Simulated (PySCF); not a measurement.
C₅H₆O₂, SMILES C=CO[C@@H]1C=CO1.

Coordinates come from a ωB97X-D3(BJ)/def2-SVP optimisation. The structure was generated by enumeration; whether it is a known compound was not checked. The values are those of a single conformer.

Two levels are set side by side: TDA-PBE/def2-SVPD (PySCF) and TDA-LC-ωPBE/def2-SVPD (PySCF). Vertical, same geometry. The lowest singlet is HOMO−1→LUMO 98 % with PBE and HOMO→LUMO 84 % with the other functional; states are paired by order. Differences are taken from unrounded values.

```
quantity                               TDA-LC-ωPBE  TDA-PBE  TDA-PBE minus TDA-LC-ωPBE
-------------------------------------  -----------  -------  -------------------------
lowest singlet excitation (eV)                6.60     4.96                      -1.64
lowest triplet excitation (TDA) (eV)          3.72     3.85                       0.13
first bright state (f over 0.05) (eV)         6.60     6.69                       0.09
its oscillator strength                       0.12     0.05                      -0.07
```

A lower first singlet is the usual sign of a functional without exact exchange. Differences between two approximate levels are no errors against the true value.

Rough cost on one machine, each run with all the roots and properties that it gave: TDA-LC-ωPBE against TDA-PBE about 4 times.
